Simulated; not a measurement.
Input for Mg(SeH)(OSiH3) (H4MgOSeSi), SMILES [SiH3][O][Mg][SeH], PBE/def2-SVPD. Coordinates come from a B3LYP-D3(BJ)/def2-SVP optimisation. The structure was generated by enumeration; whether it is a known compound was not checked. One conformer was computed; it need not be the lowest.

Input for the program:
```yaml
crystal:
  periodic: [false, false, false]
  atoms:
    - {symbol: Mg, position_ang: [0.08872314, -0.08052457, -0.08075155]}
    - {symbol: Se, position_ang: [-1.42144196, 1.36521114, 1.14619027]}
    - {symbol: H, position_ang: [-1.24211170, 0.52311437, 2.34922028]}
    - {symbol: O, position_ang: [1.20599001, -1.14107628, -1.00572483]}
    - {symbol: Si, position_ang: [2.22630440, -2.11083603, -1.85104508]}
    - {symbol: H, position_ang: [1.47324932, -3.01686301, -2.77491477]}
    - {symbol: H, position_ang: [3.03961348, -2.97145511, -0.93474465]}
    - {symbol: H, position_ang: [3.17741607, -1.30536577, -2.68058162]}
basis:
  gaussian:
    orbitals: def2-SVPD
hamiltonian:
  xc: {name: PBE}
```

Program output:

```
WARN dft: RAYON_NUM_THREADS=1 ignored (pool sized by the plan → 1); use --threads N
Functional definition: PBE
integrals: 0.08 GiB planned
1328 factors; their error is unknown
mean field: 0.47 GiB planned
mean field evaluation 1: about -80744.1083 eV, gradient 7.0e1 eV
mean field evaluation 2: about -80627.8521 eV, gradient 2.0e2 eV
mean field evaluation 4: about -80752.2330 eV, gradient 2.4e1 eV
mean field evaluation 8: about -80753.9204 eV, gradient 7.7e-2 eV
mean field evaluation 16: about -80753.8890 eV, gradient 1.6e-5 eV
mean field -80753.88902351 eV, -2967.6506846621 hartree, gradient 1.6e-5 eV, S^2 0.000000; 0 other end points of the search recorded, 0 dependent functions left out
reference -80753.88909259 eV, -2967.6506872007 hartree; 36, 36 occupied and 105, 105 virtual orbitals, 1328 factors
Total energy: -80753.88909259 eV, -2967.6506872007 hartree
```

Self-consistency was reached.
